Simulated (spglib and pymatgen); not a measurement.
# ScGa₅Co in P4/mmm

Space group P4/mmm (No. 123); a = b = 4.099 Å, c = 6.559 Å, α = β = γ = 90.00°

| atom | site | symmetry | x | y | z |
|---|---|---|---|---|---|
| Sc | 1a | 4/mmm | 0.0000 | 0.0000 | 0.0000 |
| Ga | 4i | 2mm. | 0.0000 | 0.5000 | 0.3037 |
| Ga | 1c | 4/mmm | 0.5000 | 0.5000 | 0.0000 |
| Co | 1b | 4/mmm | 0.0000 | 0.0000 | 0.5000 |

Expand the sites to the full conventional cell.

7 atoms, in fractional coordinates:

| atom | x | y | z |
|---|---|---|---|
| Sc | 0.0000 | 0.0000 | 0.0000 |
| Ga | 0.0000 | 0.5000 | 0.3037 |
| Ga | 0.0000 | 0.5000 | 0.6963 |
| Ga | 0.5000 | 0.0000 | 0.3037 |
| Ga | 0.5000 | 0.0000 | 0.6963 |
| Ga | 0.5000 | 0.5000 | 0.0000 |
| Co | 0.0000 | 0.0000 | 0.5000 |

Structure: Materials Project mp-1025242, relaxed with DFT. By spglib and pymatgen, symprec 0.01 Å.
